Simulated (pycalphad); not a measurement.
An equivalent pycalphad script:

```python
from pycalphad import Database, equilibrium, calculate, variables as v
import numpy as np
db = Database('COST507.tdb')
comps = ['MG', 'ZN', 'VA']
phases = ['HCP_A3', 'HCP_ZN', 'LAVES_C14', 'LIQUID', 'MG2ZN11', 'MG2ZN3', 'MG7ZN3', 'MGZN', 'MGZN2']
eq = equilibrium(db, comps, phases, {v.X('ZN'): 0.407, v.T: np.arange(1150, 349, -20), v.P: 101325, v.N: 1}, output=['HM', 'SM'])
```

Source of the numbers: pycalphad with the COST 507 light-alloy database (1999); pressure 1 atm. The database dates from 1999; later assessments differ in places, in temperatures and in the compounds included. Phase fractions are per mole of atoms.

Results at three of the temperatures:

```
T = 1130.00 K, P = 101325 Pa, N = 1 mol of atoms
G = -71709 J/mol, H = 27696 J/mol, S = 87.97 J/(mol K)  (SER reference)
chemical potentials (J/mol): Mg -63364, Zn -83867
phase             fraction      x(Mg)      x(Zn)
LIQUID              1.0000     0.5930     0.4070
```

```
T = 990.00 K, P = 101325 Pa, N = 1 mol of atoms
G = -59711 J/mol, H = 22715 J/mol, S = 83.26 J/(mol K)  (SER reference)
chemical potentials (J/mol): Mg -52060, Zn -70860
phase             fraction      x(Mg)      x(Zn)
LIQUID              1.0000     0.5930     0.4070
```

```
T = 470.00 K, P = 101325 Pa, N = 1 mol of atoms
G = -24707 J/mol, H = -2908 J/mol, S = 46.38 J/(mol K)  (SER reference)
chemical potentials (J/mol): Mg -16476, Zn -36699
phase             fraction      x(Mg)      x(Zn)
MGZN                0.7778     0.4800     0.5200
HCP_A3              0.2222     0.9885     0.0115
```

Changes of the phase set, refined by bisection:

```json
[
 {"T (°C)": "468.6", "phases above": "liquid", "phases below": "LAVES_C14 + liquid"},
 {"T (°C)": "417 ± 4", "phases above": "LAVES_C14 + liquid", "phases below": "liquid + MG2ZN3"},
 {"T (°C)": "347.0", "phases above": "liquid + MG2ZN3", "phases below": "liquid + MGZN"},
 {"T (°C)": "341.0", "phases above": "liquid + MGZN", "phases below": "MG7ZN3 + MGZN"},
 {"T (°C)": "325.0", "phases above": "MG7ZN3 + MGZN", "phases below": "hcp + MGZN"}
]
```

Database names, with the compositions (at.%) that they take in these runs: LAVES_C14: Zn 66 Mg 34; MG2ZN3: Zn 60 Mg 40; MGZN: Zn 52 Mg 48; MG7ZN3: Mg 72 Zn 28. HCP_A3 is hcp.
